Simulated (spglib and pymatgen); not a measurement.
```
CELL_PARAMETERS angstrom
     -3.18576     3.18576     2.74758
      3.18576    -3.18576     2.74758
      3.18576     3.18576    -2.74758
ATOMIC_POSITIONS crystal
  Zr 0.91998 0.41998 0.83996
  Zr 0.41998 0.58002 0.50000
  Zr 0.58002 0.08002 0.16004
  Zr 0.08002 0.91998 0.50000
  Fe 0.00000 0.00000 0.00000
  Ni 0.50000 0.50000 0.00000
```

Task: Give the reciprocal lattice vectors (with 2π) and the volume of the Brillouin zone.

Result: rows in 1/Å:
```
0.0000  0.9861  1.1434
0.9861  0.0000  1.1434
0.9861  0.9861  0.0000
```

Zone volume 2.224 Å⁻³.

Task: How many irreducible k-points remain of a Γ-centred 11×11×11 mesh, with time reversal?

Result: 126 of 1331.

Coordinates from mp-1215366 of the Materials Project (computed, not measured). Worked out with spglib and pymatgen to 0.01 Å.
